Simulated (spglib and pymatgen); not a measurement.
A powder of BaBPF10 is hexagonal.

Simulated powder pattern, Cu Kα, λ = 1.54184 Å (kinematic, ideal powder, no thermal factors, no anomalous dispersion; the 18 strongest lines at most, above 1 %, up to 2θ = 90°):

```
2θ (°)  I/Imax (%)
------  ----------
16.81           44
17.09           29
21.97           43
24.06          100
25.81           11
28.30           15
29.34           20
29.50           27
33.10           15
38.29           21
41.22           38
42.09           12
44.21           14
44.81           27
45.51           21
45.63           22
54.46           11
71.05           11
```

Task: Index the lines and give the lattice centring and cell parameters.

Result: Centring P, a = b = 10.546 Å, c = 6.307 Å, α = β = 90.00°, γ = 120.00°. Lines: 16.81° (1 1 -2 0), 17.09° (1 0 -1 1), 21.97° (1 1 -2 1), 24.06° (2 0 -2 1), 25.81° (2 1 -3 0), 28.30° (0002), 29.34° (3 0 -3 0), 29.50° (2 1 -3 1), 33.10° (1 1 -2 2), 38.29° (3 1 -4 1), 41.22° (3 0 -3 2), 42.09° (4 0 -4 1), 44.21° (1 0 -1 3), 44.81° (2 2 -4 2), 45.51° (4 1 -5 0), 45.63° (3 2 -5 1), 54.46° (4 1 -5 2), 71.05° (5 2 -7 2). The structure behind the pattern has space group P-62m (No. 189); the lines alone need not fix it.

The structure is the DFT-relaxed one (GGA, GGA+U or r2SCAN) of Materials Project entry mp-1199844. Analysis: spglib and pymatgen, 0.01 Å.
